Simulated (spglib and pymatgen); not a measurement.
**Mg3Au: a form to analyse**

A powder of Mg3Au is hexagonal.

Simulated powder pattern, Mo Kα, λ = 0.71073 Å (kinematic, ideal powder, no thermal factors, no anomalous dispersion; the 18 strongest lines at most, above 1 %, up to 2θ = 45°):

```json
[
 {"2θ (°)": "9.62", "I/Imax (%)": "40"},
 {"2θ (°)": "10.10", "I/Imax (%)": "28"},
 {"2θ (°)": "11.19", "I/Imax (%)": "100"},
 {"2θ (°)": "13.96", "I/Imax (%)": "8.9"},
 {"2θ (°)": "17.53", "I/Imax (%)": "56"},
 {"2θ (°)": "17.66", "I/Imax (%)": "68"},
 {"2θ (°)": "19.31", "I/Imax (%)": "8.1"},
 {"2θ (°)": "20.03", "I/Imax (%)": "40"},
 {"2θ (°)": "20.84", "I/Imax (%)": "21"},
 {"2θ (°)": "24.98", "I/Imax (%)": "26"},
 {"2θ (°)": "26.19", "I/Imax (%)": "21"},
 {"2θ (°)": "26.28", "I/Imax (%)": "10"},
 {"2θ (°)": "27.36", "I/Imax (%)": "20"},
 {"2θ (°)": "30.61", "I/Imax (%)": "11"},
 {"2θ (°)": "30.68", "I/Imax (%)": "28"},
 {"2θ (°)": "32.16", "I/Imax (%)": "10"},
 {"2θ (°)": "34.21", "I/Imax (%)": "16"},
 {"2θ (°)": "39.91", "I/Imax (%)": "12"}
]
```

Question: Assign Miller indices and find the cell.

Answer: Centring P, a = b = 4.6639 Å, c = 8.4769 Å, α = β = 90.00°, γ = 120.00°. Lines: 9.62° (0002), 10.10° (1 0 -1 0), 11.19° (1 0 -1 1), 13.96° (1 0 -1 2), 17.53° (1 1 -2 0), 17.66° (1 0 -1 3), 19.31° (0004), 20.03° (1 1 -2 2), 20.84° (2 0 -2 1), 24.98° (2 0 -2 3), 26.19° (1 1 -2 4), 26.28° (1 0 -1 5), 27.36° (2 1 -3 1), 30.61° (3 0 -3 0), 30.68° (2 1 -3 3), 32.16° (3 0 -3 2), 34.21° (1 1 -2 6), 39.91° (3 1 -4 3). The structure behind the pattern has space group P6₃/mmc (No. 194); the lines alone need not fix it.

Coordinates from mp-1078964 of the Materials Project (computed, not measured). (spglib and pymatgen; tolerance 0.01 Å.)
